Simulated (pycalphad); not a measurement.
CALPHAD calculation (pycalphad, COST 507 light-alloy database (1999)), 1 atm. The database dates from 1999; later assessments differ in places, in temperatures and in the compounds included. Amounts are mole fractions of atoms.

Give the equilibrium state of Mg-4.38Cu-2.27Al (at.%) at 302 °C.


```
T = 575.00 K, P = 101325 Pa, N = 1 mol of atoms
G = -23293 J/mol, H = 5596 J/mol, S = 50.24 J/(mol K)  (SER reference)
chemical potentials (J/mol): Mg -21397, Cu -51142, Al -47552
phase             fraction      x(Mg)      x(Cu)      x(Al)
HCP_A3              0.9008     0.9996   2.31e-05   0.000421
LAVES_C15           0.0992     0.3338     0.4412     0.2250
```

Give the equilibrium state of Mg-4.38Cu-2.27Al (at.%) at 527 °C.

HCP_A3, fraction 0.631, with 0.03 Cu, 0.62 Al at.%; LIQUID, fraction 0.369, with 11.8 Cu, 5.1 Al at.%.

Database names, with the compositions (at.%) that they take in these runs: LAVES_C15: Cu 44 Mg 33 Al 22. HCP_A3 is hcp.
